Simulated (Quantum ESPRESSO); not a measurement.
**Electric field gradients in Rb2AlInBr6**

```xyz
10
Lattice="0.0000 5.6674 5.6674 5.6674 0.0000 5.6674 5.6674 5.6674 0.0000" Properties=species:S:1:pos:R:3 pbc="T T T"
Rb     8.5011     8.5011     8.5011
Rb     2.8337     2.8337     2.8337
Al     0.0000     0.0000     0.0000
In     5.6674     5.6674     5.6674
Br     2.5396     5.6674     5.6674
Br     8.7953     5.6674     5.6674
Br     5.6674     2.5396     5.6674
Br     5.6674     8.7953     5.6674
Br     5.6674     5.6674     2.5396
Br     5.6674     5.6674     8.7953
```
Geometry: a computed entry of the Materials Project; it was not checked against measured cells. It is Rb2AlInBr6 in Fm-3m; whether this form has been observed was not checked. Stability against distortions was not tested.

Principal values are ordered |Vxx| ≤ |Vyy| ≤ |Vzz|, η = (Vxx − Vyy)/Vzz, and C_Q = eQVzz/h is given by its size. Cores are frozen. Against all-electron runs on small test molecules, this scheme's |Vzz| missed by −5 % on Br.

Quadrupole moments taken as inputs (sizes, barn, from the tables of PySCF and pymatgen): ⁸⁵Rb 0.276, ²⁷Al 0.1466, ¹¹⁵In 0.77, ⁷⁹Br 0.313.

### Question
What do the calculations give at each independent site (field gradients by the PAW reconstruction of the field gradient on a scalar-relativistic PBE ground state (a modified build of Quantum ESPRESSO, JTH datasets), 20 Ha, k-mesh 4×4×4 through Γ)?

### Answer
| site | site symmetry | Vzz (a.u.) | η_Q | ∣C_Q∣ (MHz) |
|---|---|---|---|---|
| Rb (atoms 1, 2) | -43m | 0 | – | 0 (⁸⁵Rb) |
| Al (atom 3) | m-3m | 0 | – | 0 (²⁷Al) |
| In (atom 4) | m-3m | 0 | – | 0 (¹¹⁵In) |
| Br (atoms 5, 6, 7, 8, 9, 10) | 4mm | 2.794 | 0.00 | 205 (⁷⁹Br) |
